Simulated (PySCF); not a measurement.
Gas-phase reaction: S₂ + H₂ ⇌ H₂S₂

Energies from PySCF (xtb for GFN2), thermal terms from the rigid-rotor harmonic-oscillator model, ideal gas at 1 bar. † marks an energy on the PBE0/def2-TZVP geometry and frequencies; other levels use their own. MP2 and CCSD(T) freeze the core. 6-31G* has spherical d functions here. Open shells (unrestricted): S₂ (multiplicity 3); the rest are closed-shell singlets. GFN2 has no spin-polarisation term. B3LYP is the form with VWN-RPA correlation. MP2 isn't extrapolated to the basis-set limit. CCSD(T) isn't extrapolated to the basis-set limit.

| level | ΔH°(298 K), kJ |
|---|---|
| B3LYP/6-31G* | -77 |
| CCSD(T)/def2-SVP† | … |
| CCSD(T)/def2-TZVPP† | -107 |
| GFN2-xTB | -131 |
| HF/6-31G* | -67 |
| MP2/def2-SVP† | -89 |
| MP2/def2-TZVPP† | … |
| PBE/def2-TZVP† | … |
| PBE0/def2-SVP† | … |
| PBE0/def2-TZVP | -109 |
| ωB97M-V/def2-TZVP† | -121 |

Question: Fill in the missing entries.

Answer: 
- CCSD(T)/def2-SVP†, ΔH°(298 K), kJ: -95
- MP2/def2-TZVPP†, ΔH°(298 K), kJ: -108
- PBE/def2-TZVP†, ΔH°(298 K), kJ: -98
- PBE0/def2-SVP†, ΔH°(298 K), kJ: -109
